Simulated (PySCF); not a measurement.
Gas-phase reaction: 4 C₄H₈ (cyclic) = C₄H₂ + 3 C₄H₁₀ (n-butane)

Computed with PySCF (xtb for GFN2) and rigid-rotor harmonic-oscillator thermochemistry at 1 bar. 'Table' is the NASA 1993 thermochemical table (part measured, part estimated). After a fit of one offset per element over all species, the range-separated, M06-2X, PBE0/def2-QZVP and CCSD(T)/def2-TZVPP enthalpies, where run, lie to one side of the table for C₄H₂ (+23 kJ/mol): a fault of the table's entry, another state or a shared error of the levels is possible; this was not checked at source. S°(298 K) at PBE0/def2-TZVP differs from the NASA 1993 table for C₄H₁₀ (n-butane) (-9 J/mol/K); whether the harmonic model or the table's entry is off was not settled. † marks an energy on the PBE0/def2-TZVP geometry and frequencies; other levels use their own. MP2 freezes the core. 6-31G* has spherical d functions here. All species are closed-shell singlets. MP2 isn't extrapolated to the basis-set limit; its ΔH°(298 K) is -15.9 kJ in def2-SVP and -19.8 kJ in def2-TZVPP. The harmonic model lacks anharmonicity and excited electronic states, which grow with temperature; levels with a mode under 35 cm⁻¹ are left out. Internal rotation in C₄H₁₀ (n-butane) is treated as a harmonic vibration of one conformer, which makes the entropy rough. The table's entry may be an old estimate for C₄H₈ (cyclic), C₄H₂ (not checked at source).

```
level               ΔH°(298 K), kJ  minus table  ΔG°(2000 K), kJ
------------------  --------------  -----------  ---------------
table                        -41.0            -           -364.7
GFN2-xTB                     172.9        213.9            -58.8
HF/6-31G*                    -23.5         17.5           -253.4
M06-2X/def2-TZVP†            -19.0         22.0           -271.4
MP2/def2-TZVPP†              -19.8         21.2           -272.2
LDA/def2-TZVP†                71.2        112.2           -181.2
ωB97M-V/def2-TZVP†             7.2         48.2           -245.2
```
